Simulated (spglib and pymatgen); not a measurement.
```cif
data_I12Nb2Te8
_chemical_formula_sum 'Nb2 Te8 I12'
_space_group_name_H-M_alt 'P-1'
_space_group_IT_number 2
_space_group_name_Hall '-P 1'
_cell_length_a 8.32470
_cell_length_b 11.52734
_cell_length_c 12.34792
_cell_angle_alpha 111.464
_cell_angle_beta 107.389
_cell_angle_gamma 98.418
loop_
_atom_site_label
_atom_site_type_symbol
_atom_site_symmetry_multiplicity
_atom_site_Wyckoff_symbol
_atom_site_fract_x
_atom_site_fract_y
_atom_site_fract_z
_atom_site_occupancy
Nb1 Nb 2 i 0.48720 0.35370 0.45860 1
Te1 Te 2 i 0.41670 0.16270 0.19920 1
Te2 Te 2 i 0.28140 0.47710 0.58450 1
Te3 Te 2 i 0.52490 0.21810 0.62320 1
Te4 Te 2 i 0.21480 0.44330 0.34440 1
I1 I 2 i 0.20660 0.10360 0.36070 1
I2 I 2 i 0.15930 0.65010 0.15850 1
I3 I 2 i 0.66860 0.23250 0.10800 1
I4 I 2 i 0.29690 0.25660 0.75250 1
I5 I 2 i 0.13760 0.19650 0.02730 1
I6 I 2 i 0.72870 0.18560 0.43800 1
```

Task: Compute the powder pattern for Cu Kα1 radiation (λ = 1.54056 Å).

Result: Simulated powder pattern, Cu Kα1, λ = 1.54056 Å (kinematic, ideal powder, no thermal factors, no anomalous dispersion; the 30 strongest lines at most, above 1 %, up to 2θ = 90°):

| 2θ (°) | d (Å) | I/Imax (%) | hkl |
|---|---|---|---|
| 8.32 | 10.616 | 100 | (001) |
| 9.01 | 9.811 | 57 | (0 -1 1) |
| 11.42 | 7.745 | 86 | (-1 0 1) |
| 11.62 | 7.608 | 64 | (100) |
| 17.25 | 5.137 | 73 | (020) |
| 17.82 | 4.973 | 33 | (1 -2 0) |
| 21.57 | 4.116 | 28 | (-2 0 1) |
| 22.24 | 3.994 | 54 | (021) |
| 22.73 | 3.909 | 31 | (0 -1 3) |
| 23.37 | 3.804 | 36 | (200) |
| 23.56 | 3.772 | 25 | (0 -3 1) |
| 24.03 | 3.701 | 52 | (0 -3 2) |
| 25.70 | 3.463 | 23 | (-2 2 1) |
| 26.00 | 3.425 | 31 | (030) |
| 27.09 | 3.289 | 44 | (2 1 -3) |
| 27.25 | 3.270 | 27 | (0 -3 3) |
| 27.42 | 3.250 | 21 | (-1 1 3) |
| 28.79 | 3.098 | 33 | (121) |
| 28.84 | 3.094 | 49 | (112)+(1 3 -3) |
| 29.70 | 3.006 | 58 | (-2 1 3) |
| 29.84 | 2.992 | 36 | (2 2 -3) |
| 30.17 | 2.960 | 45 | (2 -3 1) |
| 30.83 | 2.897 | 29 | (2 -2 2) |
| 31.13 | 2.871 | 30 | (2 -1 2)+(-1 0 4) |
| 34.53 | 2.596 | 39 | (2 3 -2) |
| 36.04 | 2.490 | 27 | (-3 1 3) |
| 36.74 | 2.444 | 25 | (1 -1 4) |
| 37.63 | 2.389 | 24 | (2 -3 3) |
| 45.06 | 2.010 | 60 | (-4 0 1)+(3 -4 2) |
| 48.11 | 1.890 | 35 | (-1 3 4)+(0 -4 6) |

Structure: Materials Project mp-570873, relaxed with DFT. Analysis: spglib and pymatgen, 0.01 Å.
